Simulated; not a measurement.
Input for the program: R-CCSD(T)/cc-pVTZ on CH4BBrO (SMILES COBBr), a point of a torsion scan. The run froze 17 orbitals, filled d shells among them.

Input for the program:
```yaml
crystal:
  periodic: [false, false, false]
  atoms:
    - {symbol: C, position_ang: [-1.20790971, 0.07368802, 0.12303594]}
    - {symbol: O, position_ang: [0.10444813, 0.01775539, -0.37413126]}
    - {symbol: B, position_ang: [1.28428959, -0.13525109, 0.17686115]}
    - {symbol: Br, position_ang: [1.69986537, -1.68025598, 1.21152364]}
    - {symbol: H, position_ang: [-1.40769797, 1.09190629, 0.46390809]}
    - {symbol: H, position_ang: [-1.35587951, -0.62873816, 0.95130181]}
    - {symbol: H, position_ang: [-1.88994205, -0.17707390, -0.69048630]}
    - {symbol: H, position_ang: [2.19005099, 0.49887558, -0.22081135]}
basis:
  gaussian:
    orbitals: cc-pVTZ
magnetization: {spin_polarized: false}
correlation: {method: ccsd_t, electrons: outside_noble_gas}
scf: {lower_state_search: off}
```

Program output:

```
WARN dft: RAYON_NUM_THREADS=1 ignored (pool sized by the plan → 1); use --threads N
Functional definition: HF
these checks for a lower state are left out or cut short: stability, starts, cluster_reference, orbital_swaps, neighbouring_geometries, increment
integrals: 0.69 GiB planned
1124 factors; integrals over basis functions are off by at most 9.5e-4 eV
mean field: 0.61 GiB planned
mean field evaluation 1: about -73803.7990 eV, gradient 3.0e1 eV
mean field evaluation 2: about -73803.9610 eV, gradient 3.0e1 eV
mean field evaluation 4: about -73806.0111 eV, gradient 3.7e0 eV
mean field evaluation 8: about -73806.0538 eV, gradient 2.4e-1 eV
mean field -73806.05407597 eV, -2712.3224597517 hartree, gradient 2.9e-6 eV, S^2 0.000000; 0 other end points of the search recorded, 0 dependent functions left out
17 core orbitals not correlated
reference -73806.05407597 eV, -2712.3224597517 hartree; 12, 12 occupied and 160, 160 virtual orbitals, 1124 factors
second order -18.20819943 eV of doubles, -0.00000000 eV of singles
coupled cluster: 1.83 GiB planned
cycle   1  -18.64820492 eV  change   -4.4e-1 eV  update   9.3e-2
cycle   2  -19.08048378 eV  change   -4.3e-1 eV  update   2.6e-2
cycle   3  -19.17998905 eV  change   -1.0e-1 eV  update   1.5e-2
cycle   4  -19.16906520 eV  change    1.1e-2 eV  update   4.3e-3
cycle   5  -19.16760837 eV  change    1.5e-3 eV  update   2.1e-3
cycle   6  -19.16833753 eV  change   -7.3e-4 eV  update   6.4e-4
cycle   7  -19.16796237 eV  change    3.8e-4 eV  update   2.2e-4
cycle   8  -19.16798141 eV  change   -1.9e-5 eV  update   9.2e-5
cycle   9  -19.16802141 eV  change   -4.0e-5 eV  update   3.9e-5
cycle  10  -19.16799594 eV  change    2.5e-5 eV  update   1.7e-5
perturbative correction -0.74412466 eV, -0.0273460768 hartree
Total energy: -73825.96619657 eV, -2713.0542166869 hartree
Checks for a lower state left out: stability, starts, cluster_reference, orbital_swaps, neighbouring_geometries, increment
```

The calculation finished and met its thresholds.

Cost: roughly 40 core-seconds.
